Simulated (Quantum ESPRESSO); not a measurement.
Field gradients of Sr₂NbGaO₆ from PBE PAW (JTH datasets; density from pw.x of a modified build of Quantum ESPRESSO, gradients reconstructed from it by a script), 22.5 Ha, k-mesh 5×5×5 through Γ:

```
CELL_PARAMETERS angstrom
      0.00000     4.00021     4.00021
      4.00021     0.00000     4.00021
      4.00021     4.00021     0.00000
ATOMIC_POSITIONS crystal
  Sr 0.25000 0.25000 0.25000
  Sr 0.75000 0.75000 0.75000
  Nb 0.00000 0.00000 0.00000
  Ga 0.50000 0.50000 0.50000
  O  0.74922 0.25078 0.25078
  O  0.25078 0.74922 0.74922
  O  0.25078 0.74922 0.25078
  O  0.74922 0.25078 0.74922
  O  0.25078 0.25078 0.74922
  O  0.74922 0.74922 0.25078
```
The cell comes from the Materials Project (a computed structure). It is Sr2NbGaO6 in Fm-3m; whether this form has been observed was not checked. Stability against distortions was not tested. Forces on the atoms reach 0.50 eV/Å at this level. The run has no spin polarisation.

Vzz is the sum of three terms, each taken along its main axis: the smooth valence density, the ions (nucleus and frozen core) with the augmentation charges of all other spheres, and the all-electron minus smooth density in the atom's own sphere. The split hangs on the datasets.  Cores are frozen. Against all-electron runs on small test molecules, this scheme's |Vzz| missed by −2 to +6 % on O.

```csv
site,smooth valence density,ions and other spheres,own sphere,Vzz (a.u.)
"O (atoms 5, 6, 7, 8, 9, 10)",-0.368,0.465,___,___
```

Complete the blanks.


- O (atoms 5, 6, 7, 8, 9, 10), own sphere: 0.261
- O (atoms 5, 6, 7, 8, 9, 10), Vzz (a.u.): 0.358
